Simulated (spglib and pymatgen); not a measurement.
**Tb2Pt2O7 structure problem**

```
Tb2Pt2O7
1.0
    0.00000     5.11068     5.11068
    5.11068     0.00000     5.11068
    5.11068     5.11068     0.00000
Tb Pt O
4 4 14
Direct
  0.62500   0.62500   0.12500
  0.62500   0.12500   0.62500
  0.62500   0.62500   0.62500
  0.12500   0.62500   0.62500
  0.12500   0.12500   0.12500
  0.62500   0.12500   0.12500
  0.12500   0.12500   0.62500
  0.12500   0.62500   0.12500
  0.03518   0.46482   0.46482
  0.21482   0.78518   0.21482
  0.46482   0.03518   0.03518
  0.78518   0.21482   0.78518
  0.46482   0.03518   0.46482
  0.21482   0.21482   0.78518
  0.03518   0.46482   0.03518
  0.78518   0.78518   0.21482
  0.46482   0.46482   0.03518
  0.78518   0.21482   0.21482
  0.03518   0.03518   0.46482
  0.21482   0.78518   0.78518
  0.75000   0.75000   0.75000
  0.50000   0.50000   0.50000
```

Q: Give the reciprocal lattice vectors (with 2π) and the volume of the Brillouin zone.

A: rows in 1/Å:
```
-0.6147   0.6147   0.6147
 0.6147  -0.6147   0.6147
 0.6147   0.6147  -0.6147
```

Zone volume 0.9291 Å⁻³.

Q: Reduce the Γ-centred 6×6×6 Monkhorst–Pack mesh by symmetry and time reversal: how many points are left?

A: 16 of 216.

Structure: Materials Project mp-754768, relaxed with DFT. By spglib and pymatgen, symprec 0.01 Å.
